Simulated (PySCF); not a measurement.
CH3Cl2NbS, SMILES [Cl][Nb]([Cl])(=[S])[CH3], multiplicity 1.

Geometry optimised at B3LYP-D3(BJ)/def2-SVP. The spin state was assumed, not searched. The structure was generated by enumeration; whether it is a known compound was not checked. The def2 effective core potentials stand for the cores of Nb; spin–orbit coupling is left out.

The numbers are results of TDA-M06-2X/def2-SVPD (PySCF), not measurements.

Vertical excitations. Isolated molecule, no solvent. State labels are in the subgroup Cs.

| state | symmetry | energy (eV) | λ (nm) | f | main pairs |
|---|---|---|---|---|---|
| S1 | A" | 3.46 | 359 | 0.000 | HOMO→LUMO+1 65 %, HOMO−1→LUMO 24 % |
| S2 | A' | 3.69 | 336 | 0.004 | HOMO→LUMO 76 %, HOMO−1→LUMO+1 20 % |
| S3 | A" | 3.71 | 334 | 0.003 | HOMO−1→LUMO 68 %, HOMO→LUMO+1 24 % |
| S4 | A' | 4.11 | 302 | 0.007 | HOMO−1→LUMO+1 52 %, HOMO→LUMO+2 28 %, HOMO→LUMO 16 % |
| S5 | A" | 4.15 | 299 | 0.000 | HOMO−2→LUMO 51 %, HOMO−3→LUMO 38 % |
| S6 | A" | 4.39 | 282 | 0.000 | HOMO−3→LUMO 33 %, HOMO−1→LUMO+2 28 %, HOMO−2→LUMO 23 % |
| S7 | A' | 4.42 | 280 | 0.007 | HOMO−3→LUMO+1 66 %, HOMO−2→LUMO+1 20 % |
| S8 | A" | 4.52 | 274 | 0.001 | HOMO−1→LUMO+2 54 %, HOMO−2→LUMO 20 %, HOMO−3→LUMO 11 % |
| S9 | A' | 4.57 | 271 | 0.005 | HOMO−2→LUMO+1 63 %, HOMO−3→LUMO+1 21 % |
| S10 | A' | 4.76 | 260 | 0.007 | HOMO−1→LUMO+3 71 % |
| T1 | A' | 3.04 | 407 | 0 | HOMO−1→LUMO+1 61 %, HOMO→LUMO 18 % |
| T2 | A' | 3.31 | 375 | 0 | HOMO→LUMO 62 %, HOMO−1→LUMO+1 25 % |
| T3 | A" | 3.31 | 375 | 0 | HOMO→LUMO+1 80 % |
| T4 | A" | 3.44 | 360 | 0 | HOMO−1→LUMO 80 % |
Triplets are in the Tamm–Dancoff approximation.
